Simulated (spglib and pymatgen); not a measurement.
**La2GeS5 structure problem**

The cell below is in an arbitrary setting: basis, origin, orientation and order of atoms are not standard.

```cif
data_Ge4La8S20
_chemical_formula_sum 'Ge4 La8 S20'
_space_group_name_H-M_alt 'P 1'
_space_group_IT_number 1
_cell_length_a 12.78296
_cell_length_b 15.05491
_cell_length_c 16.17864
_cell_angle_alpha 28.208
_cell_angle_beta 37.804
_cell_angle_gamma 31.887
loop_
_space_group_symop_operation_xyz
  'x, y, z'
loop_
_atom_site_label
_atom_site_type_symbol
_atom_site_fract_x
_atom_site_fract_y
_atom_site_fract_z
_atom_site_occupancy
Ge1 Ge 0.79365 0.34531 0.51867 1
Ge2 Ge 0.97645 0.33771 0.84347 1
Ge3 Ge 0.20985 0.83771 0.84347 1
Ge4 Ge 0.02705 0.84531 0.51867 1
La1 La 0.96965 0.61651 0.02137 1
La2 La 0.45025 0.78891 0.94187 1
La3 La 0.30325 0.11651 0.02137 1
La4 La 0.36665 0.89411 0.42027 1
La5 La 0.03385 0.56651 0.34077 1
La6 La 0.63685 0.28891 0.94187 1
La7 La 0.70025 0.06651 0.34077 1
La8 La 0.55325 0.39411 0.42027 1
S1 S 0.62355 0.95341 0.31807 1
S2 S 0.14745 0.80191 0.35217 1
S3 S 0.38215 0.45341 0.31807 1
S4 S 0.01145 0.15831 0.30987 1
S5 S 0.28165 0.07901 0.64577 1
S6 S 0.29085 0.22921 0.76087 1
S7 S 0.37995 0.22961 0.04407 1
S8 S 0.81745 0.57901 0.64577 1
S9 S 0.71265 0.95381 0.60127 1
S10 S 0.85605 0.38111 0.00997 1
S11 S 0.99205 0.02471 0.05227 1
S12 S 0.91045 0.88111 0.00997 1
S13 S 0.60085 0.65831 0.30987 1
S14 S 0.27765 0.72921 0.76087 1
S15 S 0.62135 0.72961 0.04407 1
S16 S 0.72585 0.45381 0.60127 1
S17 S 0.40265 0.52471 0.05227 1
S18 S 0.72185 0.10401 0.71637 1
S19 S 0.09305 0.30191 0.35217 1
S20 S 0.18605 0.60401 0.71637 1
```

Reduce this cell to its standard setting and name the space group.

Monoclinic, point group 2/m, Pearson symbol mP32; the primitive cell holds 32 atoms. Sites, in one of the equivalent choices of origin:

Space group P2₁/c (No. 14); a = 7.6887 Å, b = 12.7830 Å, c = 7.9528 Å, α = γ = 90.00°, β = 101.33°

```json
[
 {"atom": "La", "site": "4e", "symmetry": "1", "x": "0.1597", "y": "0.3332", "z": "0.1347"},
 {"atom": "La", "site": "4e", "symmetry": "1", "x": "0.2392", "y": "0.9067", "z": "0.0418"},
 {"atom": "Ge", "site": "4e", "symmetry": "1", "x": "0.3376", "y": "0.6167", "z": "0.0914"},
 {"atom": "S", "site": "4e", "symmetry": "1", "x": "0.1288", "y": "0.7053", "z": "0.1956"},
 {"atom": "S", "site": "4e", "symmetry": "1", "x": "0.8289", "y": "0.4728", "z": "0.1185"},
 {"atom": "S", "site": "4e", "symmetry": "1", "x": "0.4647", "y": "0.2321", "z": "0.4522"},
 {"atom": "S", "site": "4e", "symmetry": "1", "x": "0.1370", "y": "0.3793", "z": "0.4989"},
 {"atom": "S", "site": "4e", "symmetry": "1", "x": "0.4202", "y": "0.4934", "z": "0.2825"}
]
```

Structure: Materials Project mp-622086, relaxed with DFT. Analysis: spglib and pymatgen, 0.01 Å.
